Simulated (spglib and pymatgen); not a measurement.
Here is the system:

```
Ti3InN
1.0
    4.18788     0.00000     0.00000
    0.00000     4.18788     0.00000
    0.00000     0.00000     4.18788
Ti In N
3 1 1
Direct
  0.00000   0.50000   0.50000
  0.50000   0.00000   0.50000
  0.50000   0.50000   0.00000
  0.00000   0.00000   0.00000
  0.50000   0.50000   0.50000
```

Problem. Find the space group, the conventional cell and the occupied Wyckoff positions.

Solution. Cubic, point group m-3m, Pearson symbol cP5, anti-perovskite structure; the primitive cell holds 5 atoms. Sites, in one of the equivalent choices of origin:

Space group Pm-3m (No. 221); a = 4.188 Å, b = 4.188 Å, c = 4.188 Å, α = 90.00°, β = 90.00°, γ = 90.00°

```csv
atom,site,symmetry,x,y,z
Ti,3c,4/mm.m,0.0000,0.5000,0.5000
In,1a,m-3m,0.0000,0.0000,0.0000
N,1b,m-3m,0.5000,0.5000,0.5000
```

Coordinates from mp-21233 of the Materials Project (computed, not measured). By spglib and pymatgen, symprec 0.01 Å.
